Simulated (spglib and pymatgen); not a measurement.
Film: ReNCl4, I4 (No. 79), a = b = 8.8020 Å, c = 4.1056 Å, α = β = γ = 90.00°.

Substrate: GaAs, F-43m (No. 216), a = b = c = 5.7502 Å, α = β = γ = 90.00°; face (001).

**Question.** Find a small coincidence cell for low-index faces of ReNCl4 on GaAs (001), and its misfit.

**Answer.** Several could match; the one computed here: lattice matching after Zur and McGill, cells up to 250 Å², about 3 % in length and 1 % in angle, strain as put on the film; geometry alone, chemistry at the interface ignored.

| film face | film meshes | substrate meshes | area (Å²) | side 1 (Å) | side 2 (Å) | angle (°) | strain 1 (%) | strain 2 (%) |
|---|---|---|---|---|---|---|---|---|
| (001) | 2 | 9 | 148.8 | 12.20 | 12.20 | 90.0 | -2.0 | -2.0 |
| (100) | 5 | 11 | 181.9 | 4.07 | 44.73 | 90.0 | -1.0 | +1.6 |
| (110) | 2 | 3 | 49.6 | 4.07 | 12.20 | 90.0 | -1.0 | -2.0 |
| (101) | none | – | – | – | – | – | – | – |

GaAs: The structure is the DFT-relaxed one (GGA, GGA+U or r2SCAN) of Materials Project entry mp-2534.

The structure is the DFT-relaxed one (GGA, GGA+U or r2SCAN) of Materials Project entry mp-568100. Analysis: spglib and pymatgen, 0.01 Å.
